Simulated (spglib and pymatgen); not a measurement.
Total pair distribution g(r) of the ideal crystal, all pairs weighted alike, broadened by a Gaussian of σ = 0.08 Å:

(r (Å), g(r)): (2.3, 0.00); (2.4, 0.10); (2.5, 1.47); (2.6, 4.74); (2.7, 3.23); (2.8, 0.52); (2.9, 0.42); (3.0, 0.62); (3.1, 0.20); (3.2, 0.01); (3.3, 0.09); (3.4, 1.06); (3.5, 2.76); (3.6, 1.51); (3.7, 0.24); (3.8, 0.88); (3.9, 2.40); (4.0, 1.87); (4.1, 1.17); (4.2, 1.89); (4.3, 1.34); (4.4, 0.83); (4.5, 1.68); (4.6, 0.92); (4.7, 0.11); (4.8, 0.00); (4.9, 0.00); (5.0, 0.03); (5.1, 0.48); (5.2, 1.69); (5.3, 1.33); (5.4, 0.24); (5.5, 0.01); (5.6, 0.02); (5.7, 0.38); (5.8, 1.70); (5.9, 1.93); (6.0, 2.27)

Q: Pick the candidate that matches the pair distribution.
(A) Bi8Te9, R-3m, hexagonal axes (No. 166), a = b = 4.4829 Å, c = 104.6882 Å, α = β = 90.00°, γ = 120.00°
(B) CdTe, Cmc2₁ (No. 36), a = 4.7211 Å, b = 8.0723 Å, c = 7.6369 Å, α = β = γ = 90.00°
(C) In2Te3, R-3m, hexagonal axes (No. 166), a = b = 4.3482 Å, c = 29.3671 Å, α = β = 90.00°, γ = 120.00°
(D) NiTe2, Pa-3 (No. 205), a = b = c = 6.3843 Å, α = β = γ = 90.00°

A: D, NiTe2, Pa-3 (No. 205), a = b = c = 6.3843 Å, α = β = γ = 90.00°

Other candidates: CdTe, DFT-relaxed, Materials Project mp-685146; Bi8Te9, DFT-relaxed, Materials Project mp-580062; In2Te3, DFT-relaxed, Materials Project mp-1068510.

Structure: Materials Project mp-1102324, relaxed with DFT. By spglib and pymatgen, symprec 0.01 Å.
